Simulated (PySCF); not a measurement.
In(OH)2(NH2) (H4InNO2), SMILES [NH2][In]([OH])[OH].

Coordinates come from a B3LYP-D3(BJ)/def2-SVP optimisation. The def2 effective core potentials stand for the cores of In; spin–orbit coupling is left out. Other conformers were not sampled.

Method: B3LYP/def2-TZVP in PySCF.

The molecule is in vacuum.

```
Quantity                                                                                                        Value
---------------------------------------------------------------------------------------------  ----------------------
total energy                                                                                       -397.94223 hartree
highest occupied level                                                                                       -7.42 eV
lowest empty level                                                                                           -1.99 eV
orbital gap                                                                                                   5.44 eV
dipole moment                                                                                                  2.38 D
quadrupole, principal values (traceless, Buckingham form, about the centre of nuclear charge)  -6.56, -0.64, 7.20 D·Å
mean static polarisability                                                                       50.1 bohr³ (7.43 Å³)
polarisability, principal values                                                               36.6, 52.8, 61.0 bohr³
```
